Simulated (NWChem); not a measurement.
|  | SMILES | formula | geometry optimised at |
|---|---|---|---|
| A | [Ge]([CH3])([CH3])([CH3])[CH3] | C4H12Ge | B3LYP/6-31G* (spherical d) |
| B | [Br][Pb][NH2] | PbNH2Br, singlet | PBE0/def2-SVP |
| C | [CH3][Hf]([F])([F])[F] | CH3F3Hf | PBE0/def2-SVP |
| D | [OH][Nb]([Cl])([OH])=[S] | NbH2SO2Cl | PBE0/def2-SVP |

### Question
Rank by dipole moment, lowest first, as NWChem gives it at B97-2/def2-SVP; def2 core potentials past Kr. Flexible species stand in one conformer each, which need not be the lowest.

### Answer
A (0.00 D), C (1.04 D), D (2.57 D), B (4.16 D)
